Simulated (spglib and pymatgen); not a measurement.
Space group P-3m1 (No. 164); a = b = 3.0088 Å, c = 7.7198 Å, α = β = 90.00°, γ = 120.00°

| atom | site | symmetry | x | y | z |
|---|---|---|---|---|---|
| Na | 1a | -3m. | 0.0000 | 0.0000 | 0.0000 |
| Ni | 2d | 3m. | 0.6667 | 0.3333 | 0.3382 |
| O | 2d | 3m. | 0.3333 | 0.6667 | 0.2081 |
| O | 1b | -3m. | 0.0000 | 0.0000 | 0.5000 |

Q: Generate every atomic position in the conventional cell.

A: 6 atoms, in fractional coordinates:

```
atom       x       y       z
----  ------  ------  ------
Na    0.0000  0.0000  0.0000
Ni    0.3333  0.6667  0.6618
Ni    0.6667  0.3333  0.3382
O     0.3333  0.6667  0.2081
O     0.6667  0.3333  0.7919
O     0.0000  0.0000  0.5000
```

The structure is the DFT-relaxed one (GGA, GGA+U or r2SCAN) of Materials Project entry mp-759286. By spglib and pymatgen, symprec 0.01 Å.
